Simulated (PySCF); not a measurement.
Gas-phase reaction: GeSe + 2 H₂ ⇌ H₂Se + GeH₂

Method: PySCF energies plus ideal-gas RRHO corrections (1 bar). † marks an energy on the PBE0/def2-TZVP geometry and frequencies; other levels use their own. 6-31G* has spherical d functions here. All species are closed-shell singlets. B3LYP is the form with VWN-RPA correlation. Ge, Se: all electrons, no relativistic terms. GeH₂: computed as isolated molecules; such fragments, hydroxides, amides, oligomers or adducts are transient or little studied in the gas.

| level | ΔH°(298 K), kJ |
|---|---|
| B3LYP/6-31G* | [?] |
| B3LYP/def2-TZVP† | 140 |
| BLYP/def2-TZVP† | [?] |
| HF/6-31G* | 98 |
| HF/def2-TZVP† | 99 |
| PBE/def2-SVP | [?] |
| PBE0/def2-TZVP | 127 |

### Question
Some entries are withheld; supply them.

### Answer

- B3LYP/6-31G*, ΔH°(298 K), kJ: 148
- BLYP/def2-TZVP†, ΔH°(298 K), kJ: 158
- PBE/def2-SVP, ΔH°(298 K), kJ: 131
